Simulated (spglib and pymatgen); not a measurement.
Space group R-3m, hexagonal axes (No. 166); a = 4.0439 Å, b = 4.0439 Å, c = 48.9213 Å, α = 90.00°, β = 90.00°, γ = 120.00°

| atom | site | symmetry | x | y | z |
|---|---|---|---|---|---|
| Sm | 6c | 3m | 0.0000 | 0.0000 | 0.4018 |
| Sm | 6c | 3m | 0.0000 | 0.0000 | 0.2008 |
| Eu | 3a | -3m | 0.0000 | 0.0000 | 0.0000 |
| S | 6c | 3m | 0.0000 | 0.0000 | 0.2985 |
| S | 3b | -3m | 0.0000 | 0.0000 | 0.5000 |
| S | 6c | 3m | 0.0000 | 0.0000 | 0.1004 |

**Question.** Expand the sites to the full conventional cell.

**Answer.** 30 atoms, in fractional coordinates:

| atom | x | y | z |
|---|---|---|---|
| Sm | 0.0000 | 0.0000 | 0.4018 |
| Sm | 0.0000 | 0.0000 | 0.5982 |
| Sm | 0.3333 | 0.6667 | 0.0685 |
| Sm | 0.3333 | 0.6667 | 0.2649 |
| Sm | 0.6667 | 0.3333 | 0.7351 |
| Sm | 0.6667 | 0.3333 | 0.9315 |
| Sm | 0.0000 | 0.0000 | 0.2008 |
| Sm | 0.0000 | 0.0000 | 0.7992 |
| Sm | 0.3333 | 0.6667 | 0.4659 |
| Sm | 0.3333 | 0.6667 | 0.8675 |
| Sm | 0.6667 | 0.3333 | 0.1325 |
| Sm | 0.6667 | 0.3333 | 0.5341 |
| Eu | 0.0000 | 0.0000 | 0.0000 |
| Eu | 0.3333 | 0.6667 | 0.6667 |
| Eu | 0.6667 | 0.3333 | 0.3333 |
| S | 0.0000 | 0.0000 | 0.2985 |
| S | 0.0000 | 0.0000 | 0.7015 |
| S | 0.3333 | 0.6667 | 0.3682 |
| S | 0.3333 | 0.6667 | 0.9652 |
| S | 0.6667 | 0.3333 | 0.0348 |
| S | 0.6667 | 0.3333 | 0.6318 |
| S | 0.0000 | 0.0000 | 0.5000 |
| S | 0.3333 | 0.6667 | 0.1667 |
| S | 0.6667 | 0.3333 | 0.8333 |
| S | 0.0000 | 0.0000 | 0.1004 |
| S | 0.0000 | 0.0000 | 0.8996 |
| S | 0.3333 | 0.6667 | 0.5663 |
| S | 0.3333 | 0.6667 | 0.7671 |
| S | 0.6667 | 0.3333 | 0.2329 |
| S | 0.6667 | 0.3333 | 0.4337 |

Coordinates from mp-1219173 of the Materials Project (computed, not measured). (spglib and pymatgen; tolerance 0.01 Å.)
